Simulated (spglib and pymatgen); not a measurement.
Space group P2₁2₁2₁ (No. 19); a = 7.1772 Å, b = 7.1869 Å, c = 7.2081 Å, α = 90.00°, β = 90.00°, γ = 90.00°

```json
[
 {"atom": "H", "site": "4a", "symmetry": "1", "x": "0.1345", "y": "0.2783", "z": "0.1473"},
 {"atom": "H", "site": "4a", "symmetry": "1", "x": "0.1445", "y": "0.3507", "z": "0.2197"}
]
```

Question: What layers does a cut along (011) meet, and what is the surface unit cell?

Answer: Surface mesh 7.177 Å × 10.179 Å, angle 90.0°, area 73.06 Å². The stacking repeats (up to a lateral shift) every 5.089 Å. Layers (atoms within 0.1 Å grouped), per mesh:

```tsv
layer	height (Å)	atoms	gap to next (Å)
1	0.00	H	0.74
2	0.74	H	0.29
3	1.03	H2	1.21
4	2.24	H2	0.29
5	2.52	H	0.74
6	3.26	H	1.83
```

The structure is the DFT-relaxed one (GGA, GGA+U or r2SCAN) of Materials Project entry mp-730101. By spglib and pymatgen, symprec 0.01 Å.
